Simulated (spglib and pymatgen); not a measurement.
# Eu₂SiO₄: a form to analyse

Space group P2₁/c (No. 14); a = 5.656 Å, b = 7.080 Å, c = 10.917 Å, α = γ = 90.00°, β = 117.57°

```tsv
atom	site	symmetry	x	y	z
Eu	4e	1	0.1897	0.3426	0.4238
Eu	4e	1	0.5244	0.0001	0.3019
Si	4e	1	0.8404	0.2797	0.0818
O	4e	1	0.1554	0.2358	0.1819
O	4e	1	0.6502	0.1764	0.1390
O	4e	1	0.2481	0.8173	0.0708
O	4e	1	0.2127	0.0053	0.4314
```

Primitive lattice vectors (Å):
```
 5.6556   0.0000   0.0000
 0.0000   7.0798   0.0000
-5.0521   0.0000   9.6779
```

Compute the reciprocal basis b1, b2, b3 (a_i·b_j = 2π δ_ij).

rows in 1/Å:
```
1.1110  0.0000  0.5799
0.0000  0.8875  0.0000
0.0000  0.0000  0.6492
```

Zone volume 0.6401 Å⁻³.

How many irreducible k-points remain of a Γ-centred 5×3×3 mesh, with time reversal?

16 of 45.

Coordinates from mp-554546 of the Materials Project (computed, not measured). Worked out with spglib and pymatgen to 0.01 Å.
